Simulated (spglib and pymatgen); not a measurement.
TmAlCu in P-62m

```cif
data_Al3Cu3Tm3
_chemical_formula_sum 'Tm3 Al3 Cu3'
_space_group_name_H-M_alt 'P-62m'
_space_group_IT_number 189
_space_group_name_Hall 'P -6 -2'
_cell_length_a 6.90260
_cell_length_b 6.90260
_cell_length_c 3.96641
_cell_angle_alpha 90.000
_cell_angle_beta 90.000
_cell_angle_gamma 120.000
loop_
_atom_site_label
_atom_site_type_symbol
_atom_site_symmetry_multiplicity
_atom_site_Wyckoff_symbol
_atom_site_fract_x
_atom_site_fract_y
_atom_site_fract_z
_atom_site_occupancy
Tm1 Tm 3 f 0.00000 0.58539 0.00000 1
Al1 Al 3 g 0.76460 0.76460 0.50000 1
Cu1 Cu 1 a 0.00000 0.00000 0.00000 1
Cu2 Cu 2 d 0.33333 0.66667 0.50000 1
```

Question: What layers does a cut along (101) meet, and what is the surface unit cell?

Answer: Surface mesh 6.903 Å × 7.961 Å, angle 115.7°, area 49.52 Å². The stacking repeats (up to a lateral shift) every 3.305 Å. Layers (atoms within 0.1 Å grouped), per mesh:

```json
[
 {"layer": "1", "height (Å)": "0.00", "atoms": "Cu Tm", "gap to next (Å)": "0.55"},
 {"layer": "2", "height (Å)": "0.55", "atoms": "Cu", "gap to next (Å)": "0.32"},
 {"layer": "3", "height (Å)": "0.87", "atoms": "Al", "gap to next (Å)": "0.50"},
 {"layer": "4", "height (Å)": "1.37", "atoms": "Tm", "gap to next (Å)": "0.28"},
 {"layer": "5", "height (Å)": "1.65", "atoms": "Al", "gap to next (Å)": "0.28"},
 {"layer": "6", "height (Å)": "1.93", "atoms": "Tm", "gap to next (Å)": "0.50"},
 {"layer": "7", "height (Å)": "2.43", "atoms": "Al", "gap to next (Å)": "0.32"},
 {"layer": "8", "height (Å)": "2.75", "atoms": "Cu", "gap to next (Å)": "0.55"}
]
```

Structure: Materials Project mp-865402, relaxed with DFT. By spglib and pymatgen, symprec 0.01 Å.
